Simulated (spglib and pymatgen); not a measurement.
```cif
data_Ga4Yb8
_chemical_formula_sum 'Yb8 Ga4'
_space_group_name_H-M_alt 'Pnma'
_space_group_IT_number 62
_space_group_name_Hall '-P 2ac 2n'
_cell_length_a 6.95054
_cell_length_b 5.07411
_cell_length_c 9.45971
_cell_angle_alpha 90.000
_cell_angle_beta 90.000
_cell_angle_gamma 90.000
loop_
_space_group_symop_operation_xyz
  'x, y, z'
  '-x, -y, -z'
  '-x+1/2, -y, z+1/2'
  'x+1/2, y, -z+1/2'
  'x+1/2, -y+1/2, -z+1/2'
  '-x+1/2, y+1/2, z+1/2'
  '-x, y+1/2, -z'
  'x, -y+1/2, z'
loop_
_atom_site_label
_atom_site_type_symbol
_atom_site_symmetry_multiplicity
_atom_site_Wyckoff_symbol
_atom_site_fract_x
_atom_site_fract_y
_atom_site_fract_z
_atom_site_occupancy
Yb1 Yb 4 c 0.33008 0.25000 0.42996 1
Yb2 Yb 4 c 0.02416 0.75000 0.30498 1
Ga1 Ga 4 c 0.26893 0.25000 0.10650 1
```

**Question.** Do the factor-group analysis of the Γ-point phonons.

**Answer.** Point group mmm, 12 atoms in the primitive cell, 36 modes. Γ = 6Ag + 3B1g + 6B2g + 3B3g + 3Au + 6B1u + 3B2u + 6B3u. Acoustic: B1u + B2u + B3u. IR active: 5B1u + 2B2u + 5B3u. Raman active: 6Ag + 3B1g + 6B2g + 3B3g. Silent: 3Au. (Labels as in phonopy's character tables, standard setting.)

**Question.** Can this crystal be polar, piezoelectric or chiral, and how many independent tensor components has it?

**Answer.** 
| Quantity | Result |
|---|---|
| Point group | mmm |
| Centre of inversion | yes |
| Chiral (Sohncke) group | no |
| Spontaneous polarisation | forbidden |
| Dielectric tensor | 3 independent; non-zero ε11, ε22, ε33 |
| Piezoelectric tensor | all zero |
| Elastic tensor | 9 independent; non-zero C11, C12, C13, C22, C23, C33, C44, C55, C66 |

(Cartesian frame: a along x, b in the xy plane; Voigt indices.)

Structure: Materials Project mp-1102309, relaxed with DFT. Analysis: spglib and pymatgen, 0.01 Å.
